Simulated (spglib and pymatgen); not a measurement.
# Li$_{2}$H$_{2}$Pt structure problem

```
Li2H2Pt
1.0
   -1.51059     1.61421     5.01210
    1.51059    -1.61421     5.01210
    1.51059     1.61421    -5.01210
Li H Pt
2 2 1
Direct
  0.63832   0.63832   0.00000
  0.36168   0.36168   0.00000
  0.83527   0.83527   0.00000
  0.16473   0.16473   0.00000
  0.00000   0.00000   0.00000
```

Problem. Give the reciprocal lattice vectors (with 2π) and the volume of the Brillouin zone.

Solution. rows in 1/Å:
```
0.0000  1.9462  0.6268
2.0797  0.0000  0.6268
2.0797  1.9462  0.0000
```

Zone volume 5.074 Å⁻³.

Problem. How many irreducible k-points remain of a Γ-centred 19×19×19 mesh, with time reversal?

Solution. 1000 of 6859.

Problem. Which high-symmetry points and path would a band plot use?

Solution. This is not unique; one that fits is the path of Hinuma et al. (seekpath, lattice type oI1): Γ–X, X–F_2, Σ_0–Γ, Γ–Y_0, U_0–X, Γ–R, R–W, W–S, S–Γ, Γ–T, T–W.

```
point       k1       k2       k3
-----  -------  -------  -------
Γ       0.0000   0.0000   0.0000
X       0.5000   0.5000  -0.5000
F_2     0.2727   0.7273  -0.2727
Σ_0    -0.2727   0.2727   0.2727
Y_0     0.2759  -0.2759   0.2759
U_0     0.7241   0.2759  -0.2759
R       0.0000   0.5000   0.0000
W       0.2500   0.2500   0.2500
S       0.5000   0.0000   0.0000
T       0.0000   0.0000   0.5000
```

Structure: Materials Project mp-644136, relaxed with DFT. (spglib and pymatgen; tolerance 0.01 Å.)
